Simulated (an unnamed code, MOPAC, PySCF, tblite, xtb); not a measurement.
Scan of H₂Na, doublet: collinear Na-H-H surface. Scanned: Na-H distance and H-H distance.

GFN2-xTB, 300 K electronic temperature (tblite); UHF/def2-TZVP (PySCF); PBE0 = unrestricted PBE0/def2-TZVP run with PySCF; B3LYP = unrestricted B3LYP/def2-TZVP (PySCF); UHF/aug-cc-pVTZ (unnamed code); MP2/aug-cc-pVTZ = MP2 on UHF/aug-cc-pVTZ, frozen core in the unnamed code; CCSD/aug-cc-pVTZ = unnamed code with CCSD on UHF/aug-cc-pVTZ, frozen core; CCSD(T)/aug-cc-pVTZ = CCSD(T) on UHF/aug-cc-pVTZ, frozen core run with the unnamed code; CCSDT/cc-pVTZ = CCSDT on UHF/cc-pVTZ, frozen core (unnamed code); CCSDT(Q)/cc-pVTZ = CCSDT(Q) on UHF/cc-pVTZ, frozen core run with the unnamed code; UKS-PBE/aug-cc-pVTZ = unrestricted PBE/aug-cc-pVTZ run with the unnamed code; PM7, unrestricted, heats of formation (MOPAC); PM6, unrestricted, heats of formation (MOPAC); GFN1-xTB (xtb); UKS-B3LYP/6-31G* = unrestricted B3LYP/6-31G*, spherical d (PySCF); UKS-BP86/6-31G* = PySCF 2.14.0 with unrestricted BP86/6-31G*, spherical d; UKS-M06-2X/6-31G* = unrestricted M06-2X/6-31G*, spherical d (PySCF); UHF/STO-3G = unrestricted Hartree-Fock/STO-3G in PySCF.

Energies in kJ/mol at chosen points (x: Na-H distance (Å); y: H-H distance (Å)), relative to x = 2.09, y = 0.76:

```json
[
 {"method": "GFN2-xTB", "(5.48, 2.15)": "241.7", "(2.92, 1.42)": "40.6", "(1.61, 0.70)": "41.1", "(2.09, 0.76)": "0.0", "(3.64, 0.89)": "-23.7", "(5.48, 1.42)": "126.1", "(1.94, 0.89)": "1.8"},
 {"method": "UHF", "(5.48, 2.15)": "305.9", "(2.92, 1.42)": "225.6", "(1.61, 0.70)": "63.4", "(2.09, 0.76)": "0.0", "(3.64, 0.89)": "-0.4", "(5.48, 1.42)": "234.4", "(1.94, 0.89)": "43.4"},
 {"method": "PBE0", "(5.48, 2.15)": "394.8", "(2.92, 1.42)": "209.7", "(1.61, 0.70)": "63.7", "(2.09, 0.76)": "0.0", "(3.64, 0.89)": "2.4", "(5.48, 1.42)": "240.9", "(1.94, 0.89)": "32.2"},
 {"method": "B3LYP", "(5.48, 2.15)": "408.0", "(2.92, 1.42)": "206.7", "(1.61, 0.70)": "63.6", "(2.09, 0.76)": "0.0", "(3.64, 0.89)": "3.3", "(5.48, 1.42)": "238.9", "(1.94, 0.89)": "32.0"},
 {"method": "UHF/aug-cc-pVTZ", "(5.48, 2.15)": "306.5", "(2.92, 1.42)": "225.5", "(1.61, 0.70)": "63.9", "(2.09, 0.76)": "0.0", "(3.64, 0.89)": "-0.5", "(5.48, 1.42)": "233.8", "(1.94, 0.89)": "43.7"},
 {"method": "MP2/aug-cc-pVTZ", "(5.48, 2.15)": "390.8", "(2.92, 1.42)": "259.3", "(1.61, 0.70)": "64.8", "(2.09, 0.76)": "0.0", "(3.64, 0.89)": "0.6", "(5.48, 1.42)": "278.8", "(1.94, 0.89)": "40.2"},
 {"method": "CCSD/aug-cc-pVTZ", "(5.48, 2.15)": "385.0", "(2.92, 1.42)": "209.3", "(1.61, 0.70)": "66.1", "(2.09, 0.76)": "0.0", "(3.64, 0.89)": "-1.7", "(5.48, 1.42)": "217.5", "(1.94, 0.89)": "36.6"},
 {"method": "CCSD(T)/aug-cc-pVTZ", "(5.48, 2.15)": "385.2", "(2.92, 1.42)": "208.3", "(1.61, 0.70)": "66.2", "(2.09, 0.76)": "0.0", "(3.64, 0.89)": "-1.5", "(5.48, 1.42)": "217.8", "(1.94, 0.89)": "36.4"},
 {"method": "CCSDT/cc-pVTZ", "(5.48, 2.15)": "—", "(2.92, 1.42)": "211.0", "(1.61, 0.70)": "66.1", "(2.09, 0.76)": "0.0", "(3.64, 0.89)": "-1.2", "(5.48, 1.42)": "219.3", "(1.94, 0.89)": "36.8"},
 {"method": "CCSDT(Q)/cc-pVTZ", "(5.48, 2.15)": "—", "(2.92, 1.42)": "211.0", "(1.61, 0.70)": "66.1", "(2.09, 0.76)": "0.0", "(3.64, 0.89)": "-1.2", "(5.48, 1.42)": "219.3", "(1.94, 0.89)": "36.8"},
 {"method": "UKS-PBE/aug-cc-pVTZ", "(5.48, 2.15)": "392.2", "(2.92, 1.42)": "189.9", "(1.61, 0.70)": "66.4", "(2.09, 0.76)": "0.0", "(3.64, 0.89)": "2.8", "(5.48, 1.42)": "225.3", "(1.94, 0.89)": "27.8"},
 {"method": "PM7", "(5.48, 2.15)": "521.8", "(2.92, 1.42)": "381.5", "(1.61, 0.70)": "117.1", "(2.09, 0.76)": "0.0", "(3.64, 0.89)": "-12.2", "(5.48, 1.42)": "373.4", "(1.94, 0.89)": "55.3"},
 {"method": "PM6", "(5.48, 2.15)": "526.5", "(2.92, 1.42)": "389.9", "(1.61, 0.70)": "-19.1", "(2.09, 0.76)": "0.0", "(3.64, 0.89)": "25.7", "(5.48, 1.42)": "384.3", "(1.94, 0.89)": "20.0"},
 {"method": "GFN1-xTB", "(5.48, 2.15)": "325.1", "(2.92, 1.42)": "73.5", "(1.61, 0.70)": "29.7", "(2.09, 0.76)": "0.0", "(3.64, 0.89)": "26.4", "(5.48, 1.42)": "203.8", "(1.94, 0.89)": "15.0"},
 {"method": "UKS-B3LYP/6-31G*", "(5.48, 2.15)": "404.7", "(2.92, 1.42)": "207.4", "(1.61, 0.70)": "63.8", "(2.09, 0.76)": "0.0", "(3.64, 0.89)": "4.0", "(5.48, 1.42)": "239.3", "(1.94, 0.89)": "32.3"},
 {"method": "UKS-BP86/6-31G*", "(5.48, 2.15)": "402.9", "(2.92, 1.42)": "187.7", "(1.61, 0.70)": "66.9", "(2.09, 0.76)": "0.0", "(3.64, 0.89)": "0.4", "(5.48, 1.42)": "222.0", "(1.94, 0.89)": "28.0"},
 {"method": "UKS-M06-2X/6-31G*", "(5.48, 2.15)": "414.3", "(2.92, 1.42)": "229.6", "(1.61, 0.70)": "63.1", "(2.09, 0.76)": "0.0", "(3.64, 0.89)": "10.4", "(5.48, 1.42)": "253.2", "(1.94, 0.89)": "36.0"},
 {"method": "UHF/STO-3G", "(5.48, 2.15)": "491.6", "(2.92, 1.42)": "364.3", "(1.61, 0.70)": "66.0", "(2.09, 0.76)": "0.0", "(3.64, 0.89)": "74.6", "(5.48, 1.42)": "411.7", "(1.94, 0.89)": "20.5"}
]
```

A dash means that the run gave no value there, or that the column was ended at a point which the program doubted or which failed a test of continuity chosen for this set; such a test can also cut sound points.
